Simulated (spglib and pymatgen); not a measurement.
# CaDyAl₄ in F-43m

Space group F-43m (No. 216); a = b = c = 7.920 Å, α = β = γ = 90.00°

```tsv
atom	site	symmetry	x	y	z
Ca	4d	-43m	0.7500	0.7500	0.7500
Dy	4a	-43m	0.0000	0.0000	0.0000
Al	16e	.3m	0.3746	0.3746	0.3746
```

In the conventional cell, repeated periodically, the Al atom at (0.3746, 0.3746, 0.3746) of the first cell is replaced by Sc; no atom relaxes.

Q: What space group results, and how do the sites split?

A: Trigonal, point group 3m (order 6, from 24), Pearson symbol hR24. Sites in one of the equivalent settings:

Space group R3m, hexagonal axes (No. 160); a = 11.2002 Å, b = 11.2002 Å, c = 13.7174 Å, α = 90.00°, β = 90.00°, γ = 120.00°

```
atom  site  symmetry       x       y       z
----  ----  --------  ------  ------  ------
Ca      9b        .m  0.5000  0.5000  0.7500
Dy      3a        3m  0.0000  0.0000  0.0000
Al      9b        .m  0.1662  0.0831  0.2085
Al      9b        .m  0.5000  0.5000  0.3746
Al     18c         1  0.4169  0.0831  0.2085
Dy      9b        .m  0.0000  0.5000  0.0000
Al      9b        .m  0.0836  0.1671  0.5418
Sc      3a        3m  0.0000  0.0000  0.3746
Ca      3a        3m  0.0000  0.0000  0.7500
```

Structure: Materials Project mp-1227230, relaxed with DFT. (spglib and pymatgen; tolerance 0.01 Å.)
